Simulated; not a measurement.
Input (HF/aug-cc-pV(Q+d)Z):
A basis named .json is the Basis Set Exchange file of that set.

Input for the program:
```yaml
crystal:
  periodic: [false, false, false]
  atoms:
    - {symbol: Al, position_ang: [0.00000000, 0.00000000, 0.00000000]}
    - {symbol: Cl, position_ang: [-0.00000000, -0.00000000, -2.00327058]}
    - {symbol: Cl, position_ang: [0.00000000, 0.00000000, 2.00327058]}
basis:
  gaussian:
    orbitals: aug-cc-pV_Q+d_Z.json
hamiltonian:
  xc: hf
total_charge: 1
```

End of the output:

```
integrals: 0.24 GiB planned
1454 factors; their error is unknown
mean field: 1.33 GiB planned
mean field evaluation 1: about -31585.0514 eV, gradient 2.7e1 eV
mean field evaluation 2: about -31586.6296 eV, gradient 1.4e1 eV
mean field evaluation 4: about -31587.0161 eV, gradient 4.9e-1 eV
mean field evaluation 8: about -31587.6727 eV, gradient 9.6e-1 eV
mean field -31587.67303191 eV, -1160.8255730289 hartree, gradient 3.9e-5 eV, S^2 0.000000; 0 other end points of the search recorded, 0 dependent functions left out
reference -31587.67303191 eV, -1160.8255730289 hartree; 23, 23 occupied and 244, 244 virtual orbitals, 1454 factors
Total energy: -31587.67303191 eV, -1160.8255730289 hartree
```
